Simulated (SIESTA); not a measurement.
Worked example: self-consistent single point of SrTe (Fm-3m, 2 atoms in the cell) in SIESTA.

Computed with GGA PBE with spin-orbit coupling, numerical atomic orbitals DZP, PseudoDojo PBE fully relativistic norm-conserving potentials (rewritten from UPF to PSML) (SIESTA).

```
CELL_PARAMETERS angstrom
      0.00000     3.33599     3.33599
      3.33599     0.00000     3.33599
      3.33599     3.33599     0.00000
ATOMIC_POSITIONS crystal
  Sr 0.00000 0.00000 0.00000
  Te 0.50000 0.50000 0.50000
```

Reference input (self-consistent single point, DFT, GGA PBE, numerical atomic orbitals DZP, PseudoDojo PBE standard norm-conserving potentials (rewritten from UPF to PSML)): XC.functional = GGA; XC.authors = PBE; potentials = PseudoDojo PBE standard; PAO.BasisSize = DZP; PAO.EnergyShift = 0.01 Ry; MeshCutoff = 300 Ry; kgrid.MonkhorstPack = 9 9 9; OccupationFunction = FD; ElectronicTemperature = 10 meV; MaxSCFIterations = 150; SCF.Mixer.Method = Pulay; SCF.Mixer.Weight = 0.25. This run's input differs from it in these lines:

```diff
@@ -1,2 +1,2 @@
-# files in the folder: Sr.psml Te.psml (PseudoDojo PBE standard)
+# files in the folder: Sr.psml Te.psml (PseudoDojo PBE fully relativistic)
 SystemName  SrTe
@@ -34,2 +34,7 @@
 ElectronicTemperature        10.0 meV
+Spin                         spin-orbit
+%block DM.InitSpin
+  1 0.00 0.00 0.00
+  2 0.00 0.00 0.00
+%endblock DM.InitSpin
```

The program printed (abridged):

```
        iscf     Eharris(eV)        E_KS(eV)     FreeEng(eV)     dDmax    Ef(eV) dHmax(eV)
   scf:    1    -3781.821721    -3781.966767    -3781.966767  0.731593 -3.420129  2.693962
     spin moment: {S} , |S| = {    0.00000   -0.00000   -0.00000 }     0.00000
   scf:    2    -3782.111562    -3782.040638    -3782.040638  0.018067 -3.605871  1.774419
     spin moment: {S} , |S| = {   -0.00000    0.00000   -0.00000 }     0.00000
   scf:    3    -3782.132247    -3782.090260    -3782.090260  0.029656 -4.317399  0.409678
     spin moment: {S} , |S| = {   -0.00000    0.00000    0.00000 }     0.00000
   [... lines left out ...]
   scf:    7    -3782.092345    -3782.092322    -3782.092322  0.000192 -2.681357  0.000682
     spin moment: {S} , |S| = {   -0.00000   -0.00000    0.00000 }     0.00000
mix: Pulay -- inversion failed, > SVD [rank/size] 5 / 6
   scf:    8    -3782.092322    -3782.092322    -3782.092322  0.000019 -2.680832  0.000060
     spin moment: {S} , |S| = {    0.00000   -0.00000    0.00000 }     0.00000
mix: Pulay -- inversion failed, > SVD [rank/size] 5 / 7
   scf:    9    -3782.092322    -3782.092322    -3782.092322  0.000000 -2.680842  0.000048
     spin moment: {S} , |S| = {    0.00000   -0.00000   -0.00000 }     0.00000
SCF Convergence by DM+H criterion
max |DM_out - DM_in|         :     0.0000002960
max |H_out - H_in|      (eV) :     0.0000476113
SCF cycle converged after 9 iterations

Using DM_out to compute the final energy and forces

siesta: E_KS(eV) =            -3782.0923

siesta: E_KS - E_eggbox =     -3782.0923

siesta: Atomic forces (eV/Ang):
     1    0.000000    0.000000    0.000000
     2    0.000000    0.000000    0.000000
   Tot    0.000000    0.000000    0.000000
   Max    0.000000
   Res    0.000000    sqrt( Sum f_i^2 / 3N )
   Max    0.000000    constrained

Stress tensor Voigt[x,y,z,yz,xz,xy] (kbar):      -21.57      -21.57      -21.57       -0.18       -0.18       -0.18
(Free)E + p*V (eV/cell)    -3781.0928
Target enthalpy (eV/cell)    -3782.0923

siesta: Program's energy decomposition (eV):
siesta: Enl(+so)=      -658.693547
   [... lines left out ...]
siesta: FreeEng =     -3782.092322
   [... lines left out ...]
siesta:    -0.013461   -0.000115   -0.000115
siesta:    -0.000115   -0.013461   -0.000115
siesta:    -0.000115   -0.000115   -0.013461

siesta: Cell volume =         74.251593 Ang**3

siesta: Pressure (static):
siesta:                Solid            Molecule  Units
siesta:           0.00014660          0.00014660  Ry/Bohr**3
siesta:           0.01346065          0.01346065  eV/Ang**3
siesta:          21.56633609         21.56633171  kBar
```

The run converged in 9 iterations. Against the reference run the pressure moves little (2.22 to 2.16 GPa) and the gap on the mesh goes from 2.805 to 2.482 eV. The full log also holds: “initDM: WARNING: atom 1 has a closed-shell and cannot be polarized”.

The starting cell has typed, rounded lattice constants, without a prior relaxation at this level. Its lattice was rescaled by a random factor within 2.5 % of one. Values carry the incompleteness of an atom-centred basis. The basis of the alkali or alkaline-earth atoms may lack their empty d shell, which can raise the gap.

Cost on one core of a shared machine: roughly 40 s.
